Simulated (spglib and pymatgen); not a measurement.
## Tb4CdPd in F-43m

Space group F-43m (No. 216); a = b = c = 13.705 Å, α = β = γ = 90.00°

```csv
atom,site,symmetry,x,y,z
Tb,16e,.3m,0.8535,0.8535,0.8535
Tb,24f,2.mm,0.0000,0.0000,0.3100
Tb,24g,2.mm,0.0653,0.2500,0.2500
Cd,16e,.3m,0.0815,0.0815,0.0815
Pd,16e,.3m,0.6444,0.6444,0.6444
```

Problem. Decompose the zone-centre vibrations into irreducible representations and say which are IR or Raman active.

Solution. Point group -43m, 24 atoms in the primitive cell, 72 modes. Γ = 5A1 + 5E + 7T1 + 12T2. Acoustic: T2. IR active: 11T2. Raman active: 5A1 + 5E + 11T2. Silent: 7T1. (Labels as in phonopy's character tables, standard setting.)

Coordinates from mp-1208476 of the Materials Project (computed, not measured). Worked out with spglib and pymatgen to 0.01 Å.
